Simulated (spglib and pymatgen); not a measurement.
```
La4B2CI5
1.0
   11.91534    -2.15512     0.00000
   11.91534     2.15512     0.00000
  -11.24986     0.00000    15.54119
La B C I
8 4 2 10
Direct
  0.51230   0.51230   0.87730
  0.48770   0.48770   0.12270
  0.12880   0.12880   0.10350
  0.87120   0.87120   0.89650
  0.84460   0.84460   0.39680
  0.15540   0.15540   0.60320
  0.49530   0.49530   0.40850
  0.50470   0.50470   0.59150
  0.00360   0.00360   0.95290
  0.99640   0.99640   0.04710
  0.68470   0.31530   0.00000
  0.31530   0.68470   0.00000
  0.03550   0.03550   0.52400
  0.96450   0.96450   0.47600
  0.01780   0.01780   0.74030
  0.98220   0.98220   0.25970
  0.66120   0.66120   0.25590
  0.33880   0.33880   0.74410
  0.33750   0.33750   0.51680
  0.66250   0.66250   0.48320
  0.67680   0.67680   0.74680
  0.32320   0.32320   0.25320
  0.68130   0.68130   0.02360
  0.31870   0.31870   0.97640
```

Question: Compute the reciprocal basis b1, b2, b3 (a_i·b_j = 2π δ_ij).

Answer: rows in 1/Å:
```
 0.2637  -1.4577   0.1909
 0.2637   1.4577   0.1909
 0.0000   0.0000   0.4043
```

Zone volume 0.3108 Å⁻³.

Question: How many irreducible k-points remain of a Γ-centred 10×10×4 mesh, with time reversal?

Answer: 117 of 400.

Structure: Materials Project mp-672196, relaxed with DFT. (spglib and pymatgen; tolerance 0.01 Å.)
